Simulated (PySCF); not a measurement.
C2H6AlF2N.

```xyz
12

Al     0.0000     0.0000    -0.7944
F      0.0000     1.4299    -1.6326
F      0.0000    -1.4299    -1.6326
N      0.0000     0.0000     0.9660
C      0.0000     1.2170     1.7573
C      0.0000    -1.2170     1.7573
H     -0.8912     1.2792     2.4129
H      0.8912     1.2792     2.4129
H      0.0000     2.1048     1.1064
H      0.8912    -1.2792     2.4129
H     -0.8912    -1.2792     2.4129
H      0.0000    -2.1048     1.1064
```
Charge 0, spin multiplicity 1.

Geometry optimised at B3LYP-D3(BJ)/def2-SVP. The structure was generated by enumeration; whether it is a known compound was not checked. One conformer was computed; it need not be the lowest.

All values below come from HF/pcSseg-1 (PySCF). Non-relativistic, no solvent.

Computed absolute GIAO shielding of each atom: isotropic value and principal components (ppm):
| atom | σ(iso) | σ11 | σ22 | σ33 | span |
|---|---|---|---|---|---|
| Al1 | 515.4 | 459.2 | 499.2 | 587.7 | 128.5 |
| F2 | 408.6 | 366.7 | 394.3 | 464.7 | 97.9 |
| F3 | 408.6 | 366.7 | 394.3 | 464.7 | 97.9 |
| N4 | 263.7 | 245.9 | 257.0 | 288.1 | 42.2 |
| C5 | 154.2 | 133.4 | 141.3 | 187.8 | 54.4 |
| C6 | 154.2 | 133.4 | 141.3 | 187.8 | 54.4 |
| H7 | 29.4 | 24.9 | 26.7 | 36.4 | 11.5 |
| H8 | 29.4 | 24.9 | 26.7 | 36.4 | 11.5 |
| H9 | 28.8 | 23.1 | 28.3 | 35.0 | 11.9 |
| H10 | 29.4 | 24.9 | 26.7 | 36.4 | 11.5 |
| H11 | 29.4 | 24.9 | 26.7 | 36.4 | 11.5 |
| H12 | 28.8 | 23.1 | 28.3 | 35.0 | 11.9 |
